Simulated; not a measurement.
This triplet lies 0.13 eV above the relaxed singlet at the level frozen-core CCSD(T)/cc-pVTZ // B3LYP-D3(BJ)/def2-TZVP; other levels give the other order.

Species: CH5AlGe, SMILES `[CH3][Ge][AlH2]` (triplet; the order of the spin states depends on the level) (charge 0, multiplicity 3).

Question: Give a relaxed geometry from the program with B3LYP-D3(BJ)/def2-TZVP.

Answer: One answer among several that fit: the end point of this relaxation, one of several conformers (outside a Z-matrix the atoms follow the SMILES, hydrogens last).
Bond lengths (Å): C1–Ge2 1.994, C1–H4 1.090, C1–H5 1.091, C1–H6 1.090, Ge2–Al3 2.435, Al3–H7 1.584, Al3–H8 1.577. Angles (°): Ge2–C1–H4 110.2, Ge2–C1–H5 109.2, Ge2–C1–H6 110.2, H4–C1–H5 109.2, H4–C1–H6 108.8, H5–C1–H6 109.2, C1–Ge2–Al3 124.0, Ge2–Al3–H7 118.7, Ge2–Al3–H8 117.5, H7–Al3–H8 123.7.
